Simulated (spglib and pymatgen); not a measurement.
Simulated powder pattern, Cu Kα1, λ = 1.54056 Å (kinematic, ideal powder, no thermal factors, no anomalous dispersion; the 14 strongest lines at most, above 1 %, up to 2θ = 90°):

```csv
2θ (°),I/Imax (%)
21.55,24
24.93,25
25.90,33
31.28,59
33.19,55
36.10,71
36.26,100
37.79,20
53.25,29
55.79,30
59.29,29
59.66,25
72.82,18
88.72,20
```

Question: Pick the candidate that matches the pattern.
A) Lu2Co3Si5, Ibam (No. 72), a = 9.5293 Å, b = 11.0920 Å, c = 5.4809 Å, α = β = γ = 90.00°
B) Lu5Si3C, P6₃/mcm (No. 193), a = b = 8.2400 Å, c = 6.2361 Å, α = β = 90.00°, γ = 120.00°
C) Ho5Si3C, P6₃/mcm (No. 193), a = b = 8.4375 Å, c = 6.3331 Å, α = β = 90.00°, γ = 120.00°
D) Lu3(SiNi3)2, Im-3m (No. 229), a = b = c = 8.6213 Å, α = β = γ = 90.00°

Answer: B, Lu5Si3C, P6₃/mcm (No. 193), a = b = 8.2400 Å, c = 6.2361 Å, α = β = 90.00°, γ = 120.00°

Other candidates: Lu2Co3Si5, DFT-relaxed, Materials Project mp-1106010; Lu3(SiNi3)2, DFT-relaxed, Materials Project mp-1191707; Ho5Si3C, DFT-relaxed, Materials Project mp-1106179.

The structure is the DFT-relaxed one (GGA, GGA+U or r2SCAN) of Materials Project entry mp-1106069. Analysis: spglib and pymatgen, 0.01 Å.
